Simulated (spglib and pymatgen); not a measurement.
**RbYbF3 in Pm-3m**

Space group Pm-3m (No. 221); a = b = c = 4.449 Å, α = β = γ = 90.00°

```csv
atom,site,symmetry,x,y,z
Rb,1a,m-3m,0.0000,0.0000,0.0000
Yb,1b,m-3m,0.5000,0.5000,0.5000
F,3c,4/mm.m,0.0000,0.5000,0.5000
```

Q: Generate every atomic position in the conventional cell.

A: 5 atoms, in fractional coordinates:

```json
[
 {"atom": "Rb", "x": "0.0000", "y": "0.0000", "z": "0.0000"},
 {"atom": "Yb", "x": "0.5000", "y": "0.5000", "z": "0.5000"},
 {"atom": "F", "x": "0.0000", "y": "0.5000", "z": "0.5000"},
 {"atom": "F", "x": "0.5000", "y": "0.0000", "z": "0.5000"},
 {"atom": "F", "x": "0.5000", "y": "0.5000", "z": "0.0000"}
]
```

Structure: Materials Project mp-6952, relaxed with DFT. Analysis: spglib and pymatgen, 0.01 Å.
